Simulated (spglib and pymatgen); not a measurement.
Simulated powder pattern, Cu Kα, λ = 1.54184 Å (kinematic, ideal powder, no thermal factors, no anomalous dispersion; the 14 strongest lines at most, above 1 %, up to 2θ = 90°):

```
2θ (°)  I/Imax (%)
------  ----------
13.71          8.1
22.47           13
31.99           44
34.95           22
39.45           57
41.95          100
45.88           40
58.95           16
63.90           19
68.66           15
71.55           45
73.26           11
86.55           16
89.27           14
```

Question: Pick the candidate that matches the pattern.
A. Ta6Si7Ni16, Fm-3m (No. 225), a = b = c = 11.1462 Å, α = β = γ = 90.00°
B. TaReSi, Ima2 (No. 46), a = 6.9502 Å, b = 11.4187 Å, c = 6.6336 Å, α = β = γ = 90.00°
C. Ta3SiNi2, Fd-3m, origin choice 1 (No. 227), a = b = c = 11.1897 Å, α = β = γ = 90.00°
D. Ta(NiTe)2, Pnma (No. 62), a = 6.4713 Å, b = 3.5765 Å, c = 18.0238 Å, α = β = γ = 90.00°

Answer: C, Ta3SiNi2, Fd-3m, origin choice 1 (No. 227), a = b = c = 11.1897 Å, α = β = γ = 90.00°

Other candidates: TaReSi, DFT-relaxed, Materials Project mp-1188590; Ta6Si7Ni16, DFT-relaxed, Materials Project mp-4502; Ta(NiTe)2, DFT-relaxed, Materials Project mp-28667.

The structure is the DFT-relaxed one (GGA, GGA+U or r2SCAN) of Materials Project entry mp-505600. (spglib and pymatgen; tolerance 0.01 Å.)
